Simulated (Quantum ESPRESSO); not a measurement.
Input and output of a self-consistent single point for Zr (P1, 4 atoms in the cell) (Quantum ESPRESSO).

Level of theory: PBE, GBRV 1.5 ultrasoft (PBE) pseudopotentials (plane waves; Quantum ESPRESSO).

The change in words: atoms moved at random. Reference geometry:
```
Zr
1.0
    3.22393     0.00000     0.00000
   -1.61197     2.79201     0.00000
    0.00000     0.00000    10.37302
Zr
4
Cartesian
  0.00000   0.00000   0.00000
  0.00000   0.00000   5.18651
  0.00000   1.86134   2.59325
  1.61197   0.93067   7.77976
```

Reference input (self-consistent single point, DFT, PBE, plane waves, GBRV 1.5 ultrasoft (PBE) pseudopotentials): ecutwfc = 40 Ry; ecutrho = 320 Ry; occupations = smearing; smearing = gaussian; degauss = 0.0073499 Ry; potentials = {Zr: zr_pbe_v1.uspp.F.UPF}; K_POINTS = automatic 11 11 3 0 0 0; conv_thr = 1e-10 Ry; mixing_beta = 0.4. This run's input differs from it in these lines:

```diff
@@ -9,5 +9,3 @@
 &SYSTEM
-  ibrav = 4
-  A = 3.22392934
-  C = 10.37301500
+  ibrav = 0
   nat = 4
@@ -26,7 +24,11 @@
 Zr    91.2240  zr_pbe_v1.uspp.F.UPF
+CELL_PARAMETERS {angstrom}
+   3.22392900     0.00000000     0.00000000
+  -1.61196500     2.79200500     0.00000000
+   0.00000000     0.00000000    10.37301500
 ATOMIC_POSITIONS {angstrom}
-Zr    0.00000000    0.00000000    0.00000000
-Zr    0.00000000    0.00000000    5.18650750
-Zr    0.00000000    1.86133647    2.59325375
-Zr    1.61196467    0.93066824    7.77976125
+Zr   -0.05380899    0.04461903   -0.01100577
+Zr   -0.00349957   -0.00300140    5.19967086
+Zr    0.05746298    1.82918208    2.60086754
+Zr    1.61180959    0.92120530    7.76998987
 K_POINTS {automatic}
```

Log, with long lists cut:

```
     Self-consistent Calculation

     iteration #  1     ecut=    40.00 Ry     beta= 0.40

     Threshold (ethr) on eigenvalues was too large:
     Diagonalizing with lowered threshold

     negative rho (up, down):  2.452E-01 0.000E+00

     total energy              =    -396.59361709 Ry
     estimated scf accuracy    <       0.07090061 Ry

     iteration #  2     ecut=    40.00 Ry     beta= 0.40

     negative rho (up, down):  2.455E-01 0.000E+00

     total energy              =    -396.56441607 Ry
     estimated scf accuracy    <       0.38888581 Ry

     iteration #  3     ecut=    40.00 Ry     beta= 0.40

     negative rho (up, down):  2.470E-01 0.000E+00

     total energy              =    -396.58284920 Ry
     estimated scf accuracy    <       0.34136636 Ry

   [... 10 blocks of this kind left out ...]

     iteration # 14     ecut=    40.00 Ry     beta= 0.40

     negative rho (up, down):  2.492E-01 0.000E+00

     total energy              =    -396.59901503 Ry
     estimated scf accuracy    <       0.00000001 Ry

     iteration # 15     ecut=    40.00 Ry     beta= 0.40

     negative rho (up, down):  2.492E-01 0.000E+00
     End of self-consistent calculation

     Number of k-points >= 100: set verbosity='high' to print the bands.

     the Fermi energy is    14.0395 ev

!    total energy              =    -396.59901504 Ry
     estimated scf accuracy    <          1.9E-11 Ry
     smearing contrib. (-TS)   =      -0.00266024 Ry
     internal energy E=F+TS    =    -396.59635479 Ry

     convergence has been achieved in  15 iterations

     negative rho (up, down):  2.492E-01 0.000E+00

     Forces acting on atoms (cartesian axes, Ry/au):

     atom    1 type  1   force =     0.00149651   -0.00120942    0.00186407
     atom    2 type  1   force =     0.00054515   -0.00028485   -0.00273200
     atom    3 type  1   force =    -0.00125639    0.00083219   -0.00128825
     atom    4 type  1   force =    -0.00078527    0.00066208    0.00215619

     Total force =     0.004965     Total SCF correction =     0.000008

     negative rho (up, down):  2.492E-01 0.000E+00
          total   stress  (Ry/bohr**3)                   (kbar)     P=        2.03
  -0.00000071   0.00000970   0.00000257           -0.10        1.43        0.38
   0.00000970   0.00000668  -0.00000091            1.43        0.98       -0.13
   0.00000257  -0.00000091   0.00003536            0.38       -0.13        5.20

   JOB DONE.
```

The run converged in 15 iterations. Against the reference run the free energy goes up by 1.1 meV/atom, the pressure hardly changes (0.23 to 0.20 GPa) and the largest force goes from 0.000 to 0.072 eV/Å.

The starting cell was generated: these elements placed on a structure prototype, without a prior relaxation; it need not be a known phase or ordering of this composition. Its lattice was rescaled by a random factor within 2.5 % of one. For this run, on top of that: atoms moved at random.

Cost on one core of a shared machine: roughly 4 min.
